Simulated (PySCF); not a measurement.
Gas-phase reaction: 2 SiH₃Cl + SiH₂Cl = SiCl₃ + 2 SiH₄

Energies from PySCF (xtb for GFN2), thermal terms from the rigid-rotor harmonic-oscillator model, ideal gas at 1 bar. † marks an energy on the PBE0/def2-TZVP geometry and frequencies; other levels use their own. CCSD(T) freezes the core. Open shells (unrestricted): SiH₂Cl (multiplicity 2), SiCl₃ (multiplicity 2); the rest are closed-shell singlets. GFN2 has no spin-polarisation term. SiH₂Cl: computed as isolated molecules; such fragments, hydroxides, amides, oligomers or adducts are transient or little studied in the gas. CCSD(T) isn't extrapolated to the basis-set limit; its ΔH°(298 K) is -16.9 kJ in def2-SVP and -11.7 kJ in def2-TZVPP. The harmonic model lacks anharmonicity and excited electronic states, which grow with temperature; levels with a mode under 35 cm⁻¹ are left out.

ΔH° and ΔS° at 298 K: CCSD(T)/def2-TZVPP† -12 kJ, -34 J/K; GFN2-xTB 51 kJ, -33 J/K; M06-2X/def2-TZVP† -10 kJ, -34 J/K; PBE0/def2-QZVP† -12 kJ, -34 J/K; PBE0/def2-SVP† -20 kJ, -34 J/K; r2SCAN/def2-TZVP† -19 kJ, -34 J/K.

### Question
With the heat capacities included, give log10 K (1 bar) at 500, 600, 1800, 2000, 2500 K from CCSD(T)/def2-TZVPP†, GFN2-xTB, M06-2X/def2-TZVP†, PBE0/def2-QZVP†, PBE0/def2-SVP†, r2SCAN/def2-TZVP†.

### Answer
```json
[
 {"T (K)": "500", "CCSD(T)/def2-TZVPP†": "-0.6", "GFN2-xTB": "-7.0", "M06-2X/def2-TZVP†": "-0.8", "PBE0/def2-QZVP†": "-0.5", "PBE0/def2-SVP†": "0.3", "r2SCAN/def2-TZVP†": "0.2"},
 {"T (K)": "600", "CCSD(T)/def2-TZVPP†": "-0.7", "GFN2-xTB": "-6.1", "M06-2X/def2-TZVP†": "-0.9", "PBE0/def2-QZVP†": "-0.7", "PBE0/def2-SVP†": "0.0", "r2SCAN/def2-TZVP†": "-0.1"},
 {"T (K)": "1800", "CCSD(T)/def2-TZVPP†": "-1.4", "GFN2-xTB": "-3.2", "M06-2X/def2-TZVP†": "-1.4", "PBE0/def2-QZVP†": "-1.3", "PBE0/def2-SVP†": "-1.1", "r2SCAN/def2-TZVP†": "-1.1"},
 {"T (K)": "2000", "CCSD(T)/def2-TZVPP†": "-1.4", "GFN2-xTB": "-3.0", "M06-2X/def2-TZVP†": "-1.4", "PBE0/def2-QZVP†": "-1.4", "PBE0/def2-SVP†": "-1.2", "r2SCAN/def2-TZVP†": "-1.2"},
 {"T (K)": "2500", "CCSD(T)/def2-TZVPP†": "-1.4", "GFN2-xTB": "-2.8", "M06-2X/def2-TZVP†": "-1.5", "PBE0/def2-QZVP†": "-1.4", "PBE0/def2-SVP†": "-1.3", "r2SCAN/def2-TZVP†": "-1.3"}
]
```
